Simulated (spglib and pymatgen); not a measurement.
Simulated powder pattern, Co Kα, λ = 1.79026 Å (kinematic, ideal powder, no thermal factors, no anomalous dispersion; the 14 strongest lines at most, above 1 %, up to 2θ = 90°):

```tsv
2θ (°)	I/Imax (%)
33.74	6.6
40.21	53
43.98	92
46.77	14
47.62	100
48.51	67
50.10	10
55.75	6.8
68.83	6.9
73.08	9.5
75.70	35
78.38	23
82.83	28
86.86	25
```

Q: Pick the candidate that matches the pattern.
A) ZrSe2, P-3m1 (No. 164), a = b = 3.8112 Å, c = 6.3999 Å, α = β = 90.00°, γ = 120.00°
B) ZrSi2, Cmcm (No. 63), a = 3.6835 Å, b = 14.8711 Å, c = 3.6732 Å, α = β = γ = 90.00°
C) VN, P-6m2 (No. 187), a = b = 2.7339 Å, c = 2.6414 Å, α = β = 90.00°, γ = 120.00°
D) ZrV2, P6₃/mmc (No. 194), a = b = 5.2082 Å, c = 8.4571 Å, α = β = 90.00°, γ = 120.00°

A: D, ZrV2, P6₃/mmc (No. 194), a = b = 5.2082 Å, c = 8.4571 Å, α = β = 90.00°, γ = 120.00°

Other candidates: ZrSe2, DFT-relaxed, Materials Project mp-2076; ZrSi2, DFT-relaxed, Materials Project mp-1515; VN, DFT-relaxed, Materials Project mp-1018027.

Coordinates from mp-1103264 of the Materials Project (computed, not measured). Analysis: spglib and pymatgen, 0.01 Å.
